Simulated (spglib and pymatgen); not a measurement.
The cell below is in an arbitrary setting: basis, origin, orientation and order of atoms are not standard.

```xyz
24
Lattice="0.0000 -11.6541 0.0000 6.0170 11.6541 0.0000 -6.0170 0.0000 3.4684" Properties=species:S:1:pos:R:3 pbc="T T T"
B      1.7745     2.1540     1.1918
B     -1.0570    -9.6518     1.1918
B     -1.7086    -1.1492     1.1918
B      3.2935     7.8294     1.1918
B      2.4852    -1.0872     1.1918
B      3.4705     2.9185     1.1918
B      2.7599     6.1598     1.1918
B     -1.2340    -2.9085     1.1918
B      1.9516    -2.7568     1.1918
B     -0.2486    -6.9143     1.1918
B      0.9366    -5.4323     1.1918
B     -0.5234     0.3327     1.1918
B      1.2999     0.3947     1.1918
B      0.4620    -3.6730     1.1918
B      3.9451     4.6778     1.1918
B      0.2850     3.0703     1.1918
Mn     0.3996     1.5397     2.9260
Mn    -1.1716     3.5328     2.9260
Mn    -2.6089    -2.2942     2.9260
Mn    -4.1801    -4.2873     2.9260
Sm     0.3696    10.1199     2.9260
Sm    -2.6390     0.7798     2.9260
Sm    -4.1501    -7.3613     2.9260
Sm    -1.1416     6.6068     2.9260
```

Question: What is the symmetry of this crystal? Give space group, standard cell and sites.

Answer: Orthorhombic, point group mmm, Pearson symbol oP24; the primitive cell holds 24 atoms. Sites, in one of the equivalent choices of origin:

Space group Pbam (No. 55); a = 6.0170 Å, b = 11.6541 Å, c = 3.4684 Å, α = 90.00°, β = 90.00°, γ = 90.00°

```
atom  site  symmetry       x       y       z
----  ----  --------  ------  ------  ------
Sm      4g       ..m  0.1256  0.1507  0.0000
Mn      4g       ..m  0.1306  0.4145  0.0000
B       4h       ..m  0.4772  0.1891  0.5000
B       4h       ..m  0.3885  0.0458  0.5000
B       4h       ..m  0.2802  0.3162  0.5000
B       4h       ..m  0.3591  0.4672  0.5000
```

Coordinates from mp-22785 of the Materials Project (computed, not measured). Analysis: spglib and pymatgen, 0.01 Å.
